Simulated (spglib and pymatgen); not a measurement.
This cell was written in a non-standard basis with a shifted origin.

```xyz
36
Lattice="-10.0154 -7.5448 4.6208 -2.8054 12.8512 -4.4211 -2.6365 10.7396 -7.5030" Properties=species:S:1:pos:R:3 pbc="T T T"
F    -10.8421     0.4399     0.4744
F     -7.8049     4.9310    -2.4363
F     -9.7597    11.9480    -5.0823
F    -12.4250     4.3697    -0.0359
F     -8.9531    17.4085    -8.7795
F    -10.2332     5.5078    -0.6955
F    -11.9903    12.9174    -5.8688
F     -4.7338     2.7392    -0.7662
F    -10.8810     2.5474    -0.9717
F     -6.9256     1.6011    -0.1066
F     -8.9142    15.3010    -7.3334
F    -10.0356     5.9005    -3.2228
O     -3.8820    11.7798    -6.9140
O     -9.9045     9.2925    -5.5398
O     -9.8907     8.5560    -2.7653
O     -5.3338    19.1016    -9.7413
O     -5.8979    13.6135    -6.0119
O     -4.4461     6.2917    -3.1846
Se    -3.9452     9.1085    -5.0872
Se   -12.5810    10.2474    -4.0717
Se    -7.0731    10.6544    -6.3178
Se    -7.2143     7.6011    -4.2334
Se   -12.7222     7.1940    -1.9873
Se    -5.8346    16.2848    -7.8387
Tb    -4.8047    12.0132    -4.8555
Tb    -8.4728     0.1019     0.8359
Tb   -11.0655     7.6670    -4.4896
Tb   -11.6382     4.3645    -2.2582
Tb    -8.1570    13.4840    -6.0469
Tb    -8.7298    10.1815    -3.8155
Tb    -4.9514     8.3368    -2.3445
Tb    -2.1920     6.3170    -3.0784
Tb    -8.6859     7.0070    -1.6380
Tb    -5.5004     4.6133    -2.0923
Tb    -4.9751    13.3800    -8.0704
Tb   -14.2948    13.2352    -6.2128
```

Q: Find the space group, the conventional cell and the occupied Wyckoff positions.

A: Hexagonal, point group 6/m, Pearson symbol hP36; the primitive cell holds 36 atoms. Sites, in one of the equivalent choices of origin:

Space group P6₃/m (No. 176); a = 13.3635 Å, b = 13.3635 Å, c = 3.7398 Å, α = 90.00°, β = 90.00°, γ = 120.00°

```csv
atom,site,symmetry,x,y,z
Tb,6h,m..,0.1171,0.5143,0.2500
Tb,6h,m..,0.2336,0.2887,0.2500
Se,6h,m..,0.4873,0.2061,0.2500
O,6h,m..,0.5877,0.0144,0.2500
F,6h,m..,0.2074,0.1011,0.2500
F,6h,m..,0.0668,0.3145,0.2500
```

The structure is the DFT-relaxed one (GGA, GGA+U or r2SCAN) of Materials Project entry mp-1195159. By spglib and pymatgen, symprec 0.01 Å.
